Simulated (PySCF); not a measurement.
C3H7FOSi, SMILES [C@H](C=O)([SiH2]C)F.

Geometry: PBE-D3(BJ)/def2-SVP. The structure was generated by enumeration; whether it is a known compound was not checked. The values are those of a single conformer.

Calculation: PBE-D3(BJ)/def2-SVP in PySCF.

Frequencies are harmonic and unscaled.

Computed harmonic wavenumbers and intensities:
```
mode  ν (cm⁻¹)  IR (km/mol)   moving atoms (share of kinetic energy)
----  --------  -----------  ---------------------------------------
1           56          0.6          H 30 %, C 28 %, Si 20 %, O 15 %
2           89          5.9           O 42 %, C 22 %, H 19 %, F 10 %
3          134          5.5                   C 41 %, H 37 %, F 15 %
4          148          0.2                                   H 92 %
5          188          3.3  C 29 %, H 20 %, O 20 %, Si 17 %, F 13 %
6          255          7.0          F 36 %, Si 23 %, H 23 %, C 15 %
7          347         20.5                   C 45 %, F 24 %, H 19 %
8          468          6.8                          H 79 %, Si 12 %
9          532          8.3           O 34 %, F 26 %, C 21 %, H 18 %
10         562          2.0                  H 54 %, C 26 %, Si 15 %
11         664          4.0                           H 56 %, C 33 %
12         695         11.6                           H 61 %, C 29 %
13         719         28.2                  H 35 %, C 34 %, Si 29 %
14         851         69.0                           H 77 %, C 17 %
15         859        153.0                  H 77 %, C 12 %, Si 11 %
16         902         29.1                           H 87 %, C 10 %
17         916         55.4                           H 78 %, C 16 %
18        1030        106.3                           C 81 %, F 10 %
19        1051         48.7                   C 59 %, F 23 %, H 18 %
20        1100         15.8                           H 64 %, C 34 %
21        1215         17.4                           H 79 %, C 21 %
22        1236          2.1                           H 83 %, C 15 %
23        1330          9.1                           H 76 %, C 16 %
24        1380          5.4                                   H 96 %
25        1386          3.3                                   H 96 %
26        1781        154.1                           C 60 %, O 38 %
27        2171         73.7                                   H 97 %
28        2186         86.1                                   H 96 %
29        2781        116.2                                   H 92 %
30        2965          4.6                                   H 92 %
31        2982          1.3                                   H 97 %
32        3085          1.5                            H 91 %, C 9 %
33        3089          0.3                            H 91 %, C 9 %
```
